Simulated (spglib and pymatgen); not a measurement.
```
CeScPd6
1.0
    4.06419     0.00000     0.00000
    0.00000     4.06419     0.00000
    0.00000     0.00000     8.07430
Ce Sc Pd
1 1 6
Direct
  0.00000   0.00000   0.00000
  0.00000   0.00000   0.50000
  0.50000   0.50000   0.00000
  0.50000   0.50000   0.50000
  0.50000   0.00000   0.25684
  0.50000   0.00000   0.74316
  0.00000   0.50000   0.25684
  0.00000   0.50000   0.74316
```

Task: Compute the reciprocal basis b1, b2, b3 (a_i·b_j = 2π δ_ij).

Result: rows in 1/Å:
```
1.5460  0.0000  0.0000
0.0000  1.5460  0.0000
0.0000  0.0000  0.7782
```

Zone volume 1.860 Å⁻³.

Task: How many irreducible k-points remain of a Γ-centred 12×12×6 mesh, with time reversal?

Result: 112 of 864.

The structure is the DFT-relaxed one (GGA, GGA+U or r2SCAN) of Materials Project entry mp-1226501. Analysis: spglib and pymatgen, 0.01 Å.
